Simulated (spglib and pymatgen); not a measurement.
A powder of Tb(SiNi)2 is tetragonal.

Simulated powder pattern, Cu Kα, λ = 1.54184 Å (kinematic, ideal powder, no thermal factors, no anomalous dispersion; the 18 strongest lines at most, above 1 %, up to 2θ = 90°):

```tsv
2θ (°)	I/Imax (%)
24.40	49
32.03	6.7
36.39	53
37.35	100
37.94	16
45.93	40
52.68	13
53.59	16
59.96	24
61.04	15
66.98	12
68.15	17
72.43	2.5
73.19	13
78.69	5.6
79.28	21
79.65	6.7
81.12	3.6
```

Assign Miller indices and find the cell.

Centring I, a = b = 3.9519 Å, c = 9.4850 Å, α = β = γ = 90.00°. Lines: 24.40° (101), 32.03° (110), 36.39° (103), 37.35° (112), 37.94° (004), 45.93° (200), 52.68° (211), 53.59° (105), 59.96° (213), 61.04° (204), 66.98° (220), 68.15° (116), 72.43° (301), 73.19° (215), 78.69° (303), 79.28° (312), 79.65° (224), 81.12° (008). The structure behind the pattern has space group I4/mmm (No. 139); the lines alone need not fix it.

Coordinates from mp-4466 of the Materials Project (computed, not measured). Analysis: spglib and pymatgen, 0.01 Å.
